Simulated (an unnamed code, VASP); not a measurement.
# Cross-check of TaTi3N4 (random alloy of the rock-salt TiN-TaN line, x = 0.25) between VASP and the unnamed code, part 2 of 2

One calculation is typed for both programs; each brings its own data sets. How far apart do they land? Of the first pair: The structure shown is the start of the unnamed-code relaxation below; VASP solves that cell, so the two are compared at the walk's first step.

VASP 6.6.1 and the unnamed code.

So far: The starting structure; the unnamed code: relaxation, PBE.

## 3. VASP: single point, PBE, start cell, pair 1

Level of this step: PBE, no spin polarisation; plane waves and PAW (Ti_sv, N, Ta_pv) (VASP).

The same cell, functional, mesh and smearing now go to VASP, with its own data sets.

Lines of VASP's logs that name or quote its potential files are left out.

INCAR reads:

```
SYSTEM = TaTi3N4
PREC = Accurate
ENCUT = 520
EDIFF = 1E-06
NELM = 120
ISMEAR = 0
SIGMA = 0.025
LREAL = Auto
ALGO = Normal
GGA = PE
NBANDS = 312
LASPH = .TRUE.
LORBIT = 11
LWAVE = .FALSE.
LCHARG = .FALSE.
ISIF = 2
GGA_COMPAT = .FALSE.
KPAR = 8
```

POSCAR reads:

```
TaTi3N4
1.0
    8.5850000000      0.0000000000      0.0000000000
    0.0000000000      8.5850000000      0.0000000000
    0.0000000000      0.0000000000      8.5850000000
Ti N Ta
24 32 8
Direct
    0.0037856727      0.9985672685      0.9987652883
    0.0040652301      0.2482352941      0.2507396622
    0.2492486896      0.9991147350      0.2526383227
    0.2500990099      0.2513570181      0.9974373908
    0.9983925451      0.2490856144      0.7483983692
    0.2473966220      0.0005474665      0.7538730344
    0.2482585906      0.2539429237      0.5001164822
    0.0002795574      0.5014443797      0.0006988934
    0.2482352941      0.5029237041      0.2511939429
    0.2526383227      0.7535352359      0.0050902737
    0.2504601048      0.5002795574      0.7484449621
    0.4991962726      0.0001048340      0.9985556203
    0.5009435061      0.2513803145      0.2474548631
    0.7493768200      0.0000815376      0.2468025626
    0.7508211998      0.2469423413      0.9999068142
    0.4999417589      0.9981945253      0.5029702970
    0.5037856727      0.2507862551      0.7472102504
    0.7471287129      0.0012813046      0.7518462434
    0.7518695399      0.2501106581      0.4995690157
    0.5012347117      0.5003145020      0.0001747234
    0.4992778101      0.7443331392      0.2524170064
    0.7505765871      0.7493069307      0.0011531741
    0.7470355271      0.5007338381      0.7511706465
    0.7513104252      0.7505649388      0.5006523005
    0.2475014560      0.0020151427      0.9946418171
    0.2494234129      0.2534071054      0.2451951077
    0.9974373908      0.9996039604      0.2479557368
    0.0026674432      0.2521025044      0.0011648224
    0.2478159581      0.9993826441      0.5012347117
    0.2480256261      0.2484449621      0.7499708794
    0.0017355853      0.9995457193      0.7479324403
    0.9985206756      0.2504368084      0.5048922539
    0.2491788002      0.4973442050      0.9991846243
    0.2521723937      0.7506697729      0.2520559115
    0.9993127548      0.5011415259      0.2498194525
    0.9967501456      0.7466394875      0.9988235294
    0.2452882935      0.4992894584      0.5019336051
    0.2495282469      0.7504251602      0.7509609785
    0.0008852650      0.5002795574      0.7526266744
    0.9985090274      0.7509842749      0.5001747234
    0.7516249272      0.9989633081      0.0028538148
    0.7503902155      0.2517297612      0.2477810134
    0.5007338381      0.0019685498      0.2480023296
    0.4962376238      0.2526150262      0.0009551543
    0.7545835760      0.9956668608      0.5028771112
    0.7520093186      0.2495748398      0.7485847408
    0.4985556203      0.0012114153      0.7473267327
    0.4997553873      0.2520209668      0.5017472335
    0.7514385556      0.5005358183      0.0015841584
    0.7550844496      0.7510308678      0.2497728596
    0.4973907979      0.4988002330      0.2476761794
    0.4995923122      0.7523005242      0.0005008736
    0.7521025044      0.5058940012      0.4994175888
    0.7493302271      0.7515783343      0.7492486896
    0.5030052417      0.4997437391      0.7485614444
    0.4998252766      0.7526965638      0.5008619685
    0.0020966803      0.9984158416      0.4997087944
    0.9995107746      0.7513686663      0.2519510775
    0.0003727432      0.5020384391      0.5007454863
    0.0005358183      0.7517763541      0.7494816540
    0.2527897496      0.7504251602      0.4991263832
    0.7496796738      0.4997204426      0.2500407688
    0.5051019220      0.4955853232      0.4984857309
    0.5001048340      0.7494700058      0.7531042516
```

KPOINTS reads:

```
Automatic mesh
0
Gamma
2 2 2
0 0 0
```

PAW data sets: Ti_sv, N and Ta_pv (PBE family, release 64).

Command:

```sh
mpirun -np 8 vasp_std
```

Numbers of over 12 decimals in the logs are rounded to 6 here.

The program printed:

```text
[banner, memory and clock lines left out]
running    8 mpi-ranks, on    1 nodes
[...]
|                                                                             |
|           W    W    AA    RRRRR   N    N  II  N    N   GGGG   !!!           |
|           W    W   A  A   R    R  NN   N  II  NN   N  G    G  !!!           |
|           W    W  A    A  R    R  N N  N  II  N N  N  G       !!!           |
|           W WW W  AAAAAA  RRRRR   N  N N  II  N  N N  G  GGG   !            |
|           WW  WW  A    A  R   R   N   NN  II  N   NN  G    G                |
|           W    W  A    A  R    R  N    N  II  N    N   GGGG   !!!           |
|                                                                             |
|     For optimal performance we recommend to set                             |
|       NCORE = 2 up to number-of-cores-per-socket                            |
|     NCORE specifies how many cores store one orbital (NPAR=cpu/NCORE).      |
|     This setting can greatly improve the performance of VASP for DFT.       |
|     The default, NCORE=1 might be grossly inefficient on modern             |
|     multi-core architectures or massively parallel machines. Do your        |
|     Unfortunately you need to use the default for GW and RPA                |
|     calculations (for HF NCORE is supported but not extensively tested      |
|     yet).                                                                   |
|                                                                             |

 LDA part: xc-table for (Slater+PW92), standard interpolation
 POSCAR, INCAR and KPOINTS ok, starting setup
[...]
entering main loop
       N       E                     dE             d eps       ncg     rms          rms(c)
DAV:   1     0.883928338406E+04    0.88393E+04   -0.25314E+05  4992   0.211E+03
DAV:   2     0.106789870889E+04   -0.77714E+04   -0.75530E+04  4992   0.688E+02
DAV:   3    -0.579881882484E+03   -0.16478E+04   -0.15884E+04  6304   0.261E+02
DAV:   4    -0.779771036649E+03   -0.19989E+03   -0.19561E+03  7040   0.881E+01
[...]
DAV:  20    -0.647679458499E+03   -0.39722E-05   -0.96285E-05  7456   0.359E-02    0.188E-02
DAV:  21    -0.647679458735E+03   -0.23621E-06   -0.32194E-05  6504   0.250E-02    0.997E-03
DAV:  22    -0.647679459622E+03   -0.88650E-06   -0.71598E-06  5208   0.110E-02
   1 F= -.64767946E+03 E0= -.64767829E+03  d E =-.234295E-02
```

Parts of OUTCAR (step 3):

```text
  Total        7.3679790      7.4828206      7.9250587      0.1820345      0.2477778      0.2235481
  in kB       18.6568390     18.9476353     20.0674492      0.4609390      0.6274108      0.5660575
  external PRESSURE =      19.2239745 kB  Pullay stress =       0.0000000 kB

 POSITION                                       TOTAL-FORCE (eV/Angst)
 -----------------------------------------------------------------------------------
      0.03250      8.57270      8.57440        -0.338900      0.615192      0.059052
      0.03490      2.13110      2.15260        -0.126732     -0.060316     -0.522044
      2.13980      8.57740      2.16890         0.679737      0.767905     -0.892820
      2.14710      2.15790      8.56300        -0.055677     -0.042394      0.100433
      8.57120      2.13840      6.42500         0.109047      0.075457      0.903793
      2.12390      0.00470      6.47200         0.646358      0.720867     -0.028805
      2.13130      2.18010      4.29350         0.305822     -0.606945      0.006227
      0.00240      4.30490      0.00600         0.289687     -0.697942     -0.241882
      2.13110      4.31760      2.15650         0.302179     -0.785594     -0.816851
      2.16890      6.46910      0.04370        -0.065979     -0.386537     -0.239764
      2.15020      4.29490      6.42540         0.146995     -0.747905      0.966016
      4.28560      0.00090      8.57260        -0.082092      0.484788      0.251258
      4.30060      2.15810      2.12440        -0.453167     -0.540415     -0.091677
      6.43340      0.00070      2.11880        -0.609162      0.477143     -0.033823
[...]
-----------------------------------------------------------------------------------
    total drift:                                0.120579      0.067834     -0.044365

  FREE ENERGIE OF THE ION-ELECTRON SYSTEM (eV)
  ---------------------------------------------------
  free  energy   TOTEN  =      -647.6794596218 eV

  energy  without entropy=     -647.6771166731  energy(sigma->0) =     -647.67828815

[... 3 further parts left out ...]
[key lines of the parts left out:]
E-fermi :  10.9416
```

This run has no spin polarisation, so a moment on Ti, if there is one, isn't seen. The k-mesh is coarse for a metal.

## 4. Differences

Known differences besides the potentials themselves: the data sets hold 552 valence electrons in the unnamed code (on its default PAW (the set named soft_2) files) and 536 in VASP; the cutoff is 420 eV in the unnamed code and 520 eV in VASP (PREC = Accurate, projectors in real space). Total energies have different zeros and are not compared.

Forces on 10 of the 64 atoms, those with the largest forces and the largest differences (eV/Å; atoms numbered as in POSCAR):

```
atom         unnamed x, y, z            VASP x, y, z
 Ti3    0.675, 0.765, -0.899    0.680, 0.768, -0.893
 Ti9   0.309, -0.791, -0.813   0.302, -0.786, -0.817
Ti11    0.139, -0.746, 0.999    0.147, -0.748, 0.966
Ti12    -0.065, 0.480, 0.288    -0.082, 0.485, 0.251
Ti20  -0.354, -0.318, -0.058  -0.311, -0.311, -0.056
Ti21    0.340, 1.062, -0.762    0.350, 1.072, -0.769
Ti22   -0.426, 0.446, -0.127   -0.416, 0.427, -0.094
Ta57   -0.514, 1.184, -0.079   -0.518, 1.195, -0.081
Ta58    0.347, 0.184, -1.248    0.351, 0.185, -1.260
Ta59   -0.358, -1.120, 0.373   -0.366, -1.134, 0.376
```

The forces differ by 10 meV/Å r.m.s., which is 2.2 % of the r.m.s. force of 0.458 eV/Å (both taken over all components).

## 5. The unnamed code: relaxation, PBE

This run makes the geometry at which the two programs are then compared. The cell compared in this pair holds 633.51 Å³, against 632.73 Å³ for the pair before.

The structure compared here is the end of the unnamed-code relaxation.

This is the run of step 2 again, met here at its other cell.

## 6. VASP: single point, PBE, relaxed cell, pair 2

The same cell, functional, mesh and smearing now go to VASP, with its own data sets.

INCAR, as its differences from that of step 3:

```diff
@@ -2,3 +2,3 @@
 PREC = Accurate
-ENCUT = 520
+ENCUT = 600
 EDIFF = 1E-06
```

POSCAR reads:

```
TaTi3N4
1.0
    8.5893050000      0.0000610000     -0.0009760000
    0.0000610000      8.5887950000     -0.0007110000
   -0.0009760000     -0.0007110000      8.5873720000
Ti N Ta
24 32 8
Direct
    0.0003400000      0.0047300000      0.0001000000
    0.0020900000      0.2484200000      0.2453700000
    0.2540100000      0.0049200000      0.2454700000
    0.2511600000      0.2492400000      0.0001100000
    0.0003300000      0.2495100000      0.7547700000
    0.2523000000      0.0060800000      0.7548200000
    0.2525200000      0.2478100000      0.5002000000
    0.0022900000      0.4954700000      0.9987700000
    0.2525700000      0.4953100000      0.2440600000
    0.2525200000      0.7512400000      0.0017600000
    0.2509100000      0.4937300000      0.7564400000
    0.5001200000      0.0033200000      0.0015100000
    0.4985300000      0.2469200000      0.2470700000
    0.7465900000      0.0038200000      0.2468000000
    0.7492800000      0.2480300000      0.9986800000
    0.5021300000      0.0047600000      0.4984200000
    0.5000500000      0.2480500000      0.7530100000
    0.7481600000      0.0050200000      0.7535600000
    0.7476900000      0.2471300000      0.5020100000
    0.4983400000      0.4973000000      0.9998800000
    0.5005500000      0.7542900000      0.2454700000
    0.7477300000      0.7530200000      0.0005200000
    0.7495600000      0.4951500000      0.7555800000
    0.7460500000      0.7547600000      0.4995800000
    0.2510000000      0.0012200000      0.0000200000
    0.2509100000      0.2497800000      0.2491400000
    0.0006400000      0.0030200000      0.2472700000
    0.0001700000      0.2499000000      0.0001200000
    0.2526800000      0.0027100000      0.5001900000
    0.2505600000      0.2500100000      0.7511000000
    0.0003300000      0.0031900000      0.7529100000
    0.9998200000      0.2500900000      0.5000700000
    0.2506400000      0.4992200000      0.9998100000
    0.2527800000      0.7507100000      0.2475500000
    0.0034300000      0.4971300000      0.2469300000
    0.9998800000      0.7504800000      0.0001400000
    0.2501800000      0.4977100000      0.5006100000
    0.2502200000      0.7501900000      0.7525900000
    0.0005700000      0.4971400000      0.7530100000
    0.9962100000      0.7501300000      0.4998700000
    0.7494500000      0.0010800000      0.9998400000
    0.7496100000      0.2482400000      0.2495700000
    0.4998800000      0.0014500000      0.2487800000
    0.5003100000      0.2496400000      0.0004100000
    0.7479400000      0.0009800000      0.5004300000
    0.7498200000      0.2498400000      0.7508800000
    0.5000600000      0.0028600000      0.7513100000
    0.5004600000      0.2482400000      0.4997600000
    0.7498700000      0.4997100000      0.9981200000
    0.7476100000      0.7530500000      0.2497400000
    0.4977200000      0.4994000000      0.2471400000
    0.5004300000      0.7509900000      0.0020200000
    0.7501600000      0.5002800000      0.5033700000
    0.7500000000      0.7506200000      0.7503600000
    0.4998000000      0.4972800000      0.7531000000
    0.5026900000      0.7535400000      0.4967400000
    0.9984600000      0.0049400000      0.5000400000
    0.9998900000      0.7519300000      0.2451600000
    0.0000300000      0.4951600000      0.5013800000
    0.9985300000      0.7507600000      0.7548200000
    0.2528600000      0.7527800000      0.4982700000
    0.7485900000      0.4974500000      0.2461200000
    0.5003500000      0.4968500000      0.5003000000
    0.5016000000      0.7522600000      0.7533300000
```

KPOINTS is that of step 3.

Command:

```sh
mpirun -np 8 vasp_std
```

The program printed:

```text
[banner, memory and clock lines left out]
running    8 mpi-ranks, on    1 nodes
[...]
[... a notice as in an earlier step ...]

 LDA part: xc-table for (Slater+PW92), standard interpolation
 POSCAR, INCAR and KPOINTS ok, starting setup
[...]
entering main loop
       N       E                     dE             d eps       ncg     rms          rms(c)
DAV:   1     0.933701498120E+04    0.93370E+04   -0.27612E+05  4992   0.233E+03
DAV:   2     0.119071147300E+04   -0.81463E+04   -0.79283E+04  4992   0.736E+02
DAV:   3    -0.562307555517E+03   -0.17530E+04   -0.16887E+04  6344   0.276E+02
DAV:   4    -0.779368514002E+03   -0.21706E+03   -0.21187E+03  7072   0.934E+01
[...]
DAV:  20    -0.648965484256E+03   -0.42752E-05   -0.88200E-05  7336   0.333E-02    0.155E-02
DAV:  21    -0.648965485337E+03   -0.10817E-05   -0.20967E-05  6504   0.204E-02    0.119E-02
DAV:  22    -0.648965485356E+03   -0.18794E-07   -0.88587E-06  5888   0.127E-02
   1 F= -.64896549E+03 E0= -.64896391E+03  d E =-.315131E-02
```

Hardware: 8 MPI ranks of Intel Xeon Platinum 8259CL at 2.50GHz (Skylake/Cascade Lake), shared host.

From OUTCAR (step 6):

```text
  Total        1.5364243      1.6611631      1.6192866      0.0004673     -0.0034293     -0.0017276
  in kB        3.8857175      4.2011901      4.0952817      0.0011817     -0.0086728     -0.0043693
  external PRESSURE =       4.0607298 kB  Pullay stress =       0.0000000 kB

 POSITION                                       TOTAL-FORCE (eV/Angst)
 -----------------------------------------------------------------------------------
      0.00292      0.04062      0.00086        -0.001584     -0.002024      0.000092
      0.01773      2.13345      2.10690        -0.001958     -0.001548     -0.000045
      2.18153      0.04210      2.10769         0.000579     -0.002310     -0.000508
      2.15730      2.14069      0.00052         0.000963      0.000712      0.000455
      0.00211      2.14245      6.48131         0.000316     -0.001127     -0.000733
      2.16635      0.05170      6.48167        -0.000475     -0.001389      0.001821
      2.16850      2.12805      4.29498        -0.000555     -0.000353      0.001038
      0.01872      4.25478      8.57646        -0.001872      0.001160     -0.000464
      2.16919      4.25396      2.09524         0.000449      0.001804     -0.001199
      2.16902      6.45226      0.01433         0.000408      0.000567     -0.002277
      2.15443      4.24002      6.49524        -0.000449      0.001358     -0.000391
      4.29568      0.02854      0.01248         0.000250     -0.002958     -0.001908
      4.28180      2.12060      2.12102         0.000520     -0.000060      0.001481
      6.41245      0.03268      2.11863        -0.000085     -0.003433      0.001046
[...]
-----------------------------------------------------------------------------------
    total drift:                               -0.004105     -0.003723      0.001206

  FREE ENERGIE OF THE ION-ELECTRON SYSTEM (eV)
  ---------------------------------------------------
  free  energy   TOTEN  =      -648.9654853560 eV

  energy  without entropy=     -648.9623340496  energy(sigma->0) =     -648.96390970

[... 1 part as in an earlier step ...]

[... 2 further parts left out ...]
[key lines of the parts left out:]
E-fermi :  10.8751
```

The run ends at a pressure of 0.41 GPa, with forces up to 0.013 eV/Å.

## 7. Comparison

What differs besides the data sets and the points named for the pairs above, as far as they apply: the data sets hold 552 valence electrons in the unnamed code (on its default PAW (the set named soft_2) files) and 536 in VASP; the cutoff is 420 eV in the unnamed code and 600 eV in VASP (PREC = Accurate, projectors in real space). Total energies have different zeros and are not compared.

Both answers:

```
      quantity  unnamed  VASP  difference
pressure (GPa)    0.00  0.41       -0.41
```

The largest component of a force difference here is 10 meV/Å.

## 8. Results

```yaml
r_m_s_force_difference_single_point_pbe_start_cell_pair_1: 2.2 % of the r.m.s. force
difference_in_pressure_single_point_pbe_relaxed_cell_pair_2: -0.41 GPa
```

What this shows: The r.m.s. force difference is 2.2 % of the r.m.s. force (single point, PBE, start cell, pair 1), within the 3 % picked in this series as the mark of a large difference. The data sets hold unlike numbers of valence electrons (552 in the unnamed code and 536 in VASP), so part of the differences may come from the potentials. How closely two codes agree says nothing of how well the functional describes the real material.

[Lines on the potential files, build, host, timing and source positions are cut from VASP's logs without a mark.]

[Logs are printed without paths, hosts, clocks, repeated set-up lines and the standing remarks that a program may print on its own settings, such as how far it seeks lower states.]

[Hosts, paths, dates, database ids (printed as entryN), source tags and the programs' standing remarks are cut or masked in the printed files.]

[VASP runs that did not converge can be left out without a line of their own.]
